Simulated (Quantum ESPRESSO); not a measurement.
```yaml
crystal:
  lattice:
    - [2.93726, 0.00000, 0.00000]
    - [-1.46863, 2.54374, 0.00000]
    - [0.00000, 0.00000, 9.45065]
  atoms:
    - { symbol: Ti, position: [0.00000, 0.00000, 0.00000] }
    - { symbol: Ti, position: [0.00000, 0.00000, 0.50000] }
    - { symbol: Ti, position: [0.33333, 0.66667, 0.25000] }
    - { symbol: Ti, position: [0.66667, 0.33333, 0.75000] }
```

Computed with PBE, PseudoDojo standard norm-conserving (PBE) pseudopotentials (plane waves; Quantum ESPRESSO).

The set-up and first iterations of a Quantum ESPRESSO log for Ti (P6_3/mmc, 4 atoms in the cell):

```
     G-vector sticks info
     --------------------
     sticks:   dense  smooth     PW     G-vecs:    dense   smooth      PW
     Sum         733     733    187                50457    50457    6311

     bravais-lattice index     =            4
     lattice parameter (alat)  =       5.5506  a.u.
     unit-cell volume          =     476.5120 (a.u.)^3
     number of atoms/cell      =            4
     number of atomic types    =            1
     number of electrons       =        48.00
     number of Kohn-Sham states=           29
     kinetic-energy cutoff     =      85.0000  Ry
     charge density cutoff     =     340.0000  Ry
     scf convergence threshold =      1.0E-11
     mixing beta               =       0.4000
     number of iterations used =            8  plain     mixing
     Exchange-correlation= PBE
                           (   1   4   3   4   0   0   0)

     crystal axes: (cart. coord. in units of alat)
   [... lines left out ...]
               a(3) = (   0.000000   0.000000   3.217506 )

     reciprocal axes: (cart. coord. in units 2 pi/alat)
               b(1) = (  1.000000  0.577350 -0.000000 )
               b(2) = (  0.000000  1.154701  0.000000 )
               b(3) = (  0.000000 -0.000000  0.310800 )

     ./Ti.upf
     Pseudo is Norm-conserving + core correction, Zval = 12.0
     Using radial grid of 1586 points,  6 beta functions with:

     atomic species   valence    mass     pseudopotential
     Ti               12.00    47.86700     Ti( 1.00)

     24 Sym. Ops., with inversion, found (12 have fractional translation)

   Cartesian axes

     site n.     atom                  positions (alat units)
         1        Ti     tau(   1) = (   0.0000000   0.0000000   0.0000000  )
         2        Ti     tau(   2) = (   0.0000000   0.0000000   1.6087532  )
         3        Ti     tau(   3) = (  -0.0000000   0.5773503   0.8043766  )
         4        Ti     tau(   4) = (   0.5000000   0.2886751   2.4131297  )

     number of k points=     1  Marzari-Vanderbilt smearing, width (Ry)=  0.0037
                       cart. coord. in units 2pi/alat
        k(    1) = (   0.0000000   0.0000000   0.0000000), wk =   2.0000000

     Dense  grid:    50457 G-vectors     FFT dimensions: (  36,  36, 108)

     Initial potential from superposition of free atoms

     starting charge      47.9937, renormalised to      48.0000
     Self-consistent Calculation

     iteration #  1     ecut=    85.00 Ry     beta= 0.40

     Threshold (ethr) on eigenvalues was too large:
     Diagonalizing with lowered threshold

     total energy              =    -474.96320741 Ry
     estimated scf accuracy    <       0.24826673 Ry

     iteration #  2     ecut=    85.00 Ry     beta= 0.40

     total energy              =    -474.81678917 Ry
     estimated scf accuracy    <       7.00255735 Ry

     iteration #  3     ecut=    85.00 Ry     beta= 0.40

     total energy              =    -475.08564467 Ry
     estimated scf accuracy    <       0.33793446 Ry
```

Q: How does the run end?

A: The run ended unconverged after 100 iterations. It gives no final result for the task that was set. Warnings to mind: WARNING: integrated charge=    48.00001188, expected=    48.00000000; WARNING: integrated charge=    48.00328398, expected=    48.00000000; WARNING: integrated charge=    48.00862557, expected=    48.00000000. The log goes on:

```
   [... 95 blocks of this kind left out ...]

     iteration # 99     ecut=    85.00 Ry     beta= 0.40

     total energy              =    -475.04454994 Ry
     estimated scf accuracy    <          3.8E-11 Ry

     iteration #100     ecut=    85.00 Ry     beta= 0.40

     total energy              =    -475.04454994 Ry
     estimated scf accuracy    <          4.8E-10 Ry
     End of self-consistent calculation

     convergence NOT achieved after 100 iterations: stopping

   JOB DONE.
```

The starting cell was generated: these elements placed on a structure prototype, without a prior relaxation; it need not be a known phase or ordering of this composition.

The run was DFT, PBE, plane waves, PseudoDojo standard norm-conserving (PBE) pseudopotentials. Main settings of its input:

- ecutwfc: 85 Ry
- occupations: smearing
- smearing: marzari-vanderbilt
- degauss: 0.0036749 Ry
- potentials: {Ti: Ti.upf}
- K_POINTS: automatic 1 1 1 0 0 0
- conv_thr: 1e-11 Ry
- mixing_beta: 0.4
